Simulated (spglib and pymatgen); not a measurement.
A powder of La3AlCoS7 is hexagonal.

Simulated powder pattern, Co Kα, λ = 1.79026 Å (kinematic, ideal powder, no thermal factors, no anomalous dispersion; the 18 strongest lines at most, above 1 %, up to 2θ = 90°):

```json
[
 {"2θ (°)": "11.68", "I/Imax (%)": "25"},
 {"2θ (°)": "20.84", "I/Imax (%)": "41"},
 {"2θ (°)": "26.73", "I/Imax (%)": "32"},
 {"2θ (°)": "29.26", "I/Imax (%)": "100"},
 {"2θ (°)": "31.23", "I/Imax (%)": "38"},
 {"2θ (°)": "34.81", "I/Imax (%)": "17"},
 {"2θ (°)": "39.75", "I/Imax (%)": "39"},
 {"2θ (°)": "40.63", "I/Imax (%)": "25"},
 {"2θ (°)": "41.28", "I/Imax (%)": "36"},
 {"2θ (°)": "42.42", "I/Imax (%)": "45"},
 {"2θ (°)": "43.05", "I/Imax (%)": "26"},
 {"2θ (°)": "46.68", "I/Imax (%)": "46"},
 {"2θ (°)": "47.46", "I/Imax (%)": "30"},
 {"2θ (°)": "56.51", "I/Imax (%)": "17"},
 {"2θ (°)": "58.64", "I/Imax (%)": "26"},
 {"2θ (°)": "59.04", "I/Imax (%)": "18"},
 {"2θ (°)": "70.85", "I/Imax (%)": "14"},
 {"2θ (°)": "86.28", "I/Imax (%)": "16"}
]
```

Q: What lattice and cell parameters give these lines?

A: Centring P, a = b = 10.158 Å, c = 5.984 Å, α = β = 90.00°, γ = 120.00°. Lines: 11.68° (1 0 -1 0), 20.84° (1 0 -1 1), 26.73° (1 1 -2 1), 29.26° (2 0 -2 1), 31.23° (1 2 -3 0)+(2 1 -3 0), 34.81° (0002), 39.75° (3 0 -3 1), 40.63° (1 1 -2 2), 41.28° (2 2 -4 0), 42.42° (2 0 -2 2), 43.05° (1 3 -4 0)+(3 1 -4 0), 46.68° (3 1 -4 1)+(1 3 -4 1), 47.46° (1 2 -3 2)+(2 1 -3 2), 56.51° (3 1 -4 2)+(1 3 -4 2), 58.64° (1 4 -5 1)+(4 1 -5 1), 59.04° (2 0 -2 3), 70.85° (3 1 -4 3)+(1 3 -4 3), 86.28° (1 6 -7 1)+(6 1 -7 1). The structure behind the pattern has space group P6₃ (No. 173); the lines alone need not fix it.

The structure is the DFT-relaxed one (GGA, GGA+U or r2SCAN) of Materials Project entry mp-1191125. Worked out with spglib and pymatgen to 0.01 Å.
